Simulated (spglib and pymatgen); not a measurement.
**BaBrCl: one structure**

An unreduced description of a crystal follows.

```cif
data_Ba4Br4Cl4
_chemical_formula_sum 'Ba4 Br4 Cl4'
_space_group_name_H-M_alt 'P 1'
_space_group_IT_number 1
_cell_length_a 5.06241
_cell_length_b 10.28633
_cell_length_c 8.14813
_cell_angle_alpha 90.000
_cell_angle_beta 90.000
_cell_angle_gamma 90.000
loop_
_space_group_symop_operation_xyz
  'x, y, z'
loop_
_atom_site_label
_atom_site_type_symbol
_atom_site_fract_x
_atom_site_fract_y
_atom_site_fract_z
_atom_site_occupancy
Ba1 Ba 0.82917 0.98101 0.25844 1
Ba2 Ba 0.32917 0.48101 0.21496 1
Ba3 Ba 0.82917 0.66753 0.75844 1
Ba4 Ba 0.32917 0.16753 0.71496 1
Br1 Br 0.82917 0.66626 0.34822 1
Br2 Br 0.32917 0.48228 0.62518 1
Br3 Br 0.32917 0.16626 0.12518 1
Br4 Br 0.82917 0.98228 0.84822 1
Cl1 Cl 0.32917 0.92673 0.48361 1
Cl2 Cl 0.32917 0.72181 0.98361 1
Cl3 Cl 0.82917 0.22181 0.48979 1
Cl4 Cl 0.82917 0.42673 0.98979 1
```

Q: What is the symmetry of this crystal? Give space group, standard cell and sites.

A: Orthorhombic, point group mmm, Pearson symbol oP12; the primitive cell holds 12 atoms. Sites, in one of the equivalent choices of origin:

Space group Pnma (No. 62); a = 8.1481 Å, b = 5.0624 Å, c = 10.2863 Å, α = β = γ = 90.00°

```csv
atom,site,symmetry,x,y,z
Ba,4c,.m.,0.2283,0.2500,0.0933
Br,4c,.m.,0.1385,0.2500,0.4080
Cl,4c,.m.,0.0031,0.7500,0.1475
```

Coordinates from mp-28049 of the Materials Project (computed, not measured). Worked out with spglib and pymatgen to 0.01 Å.
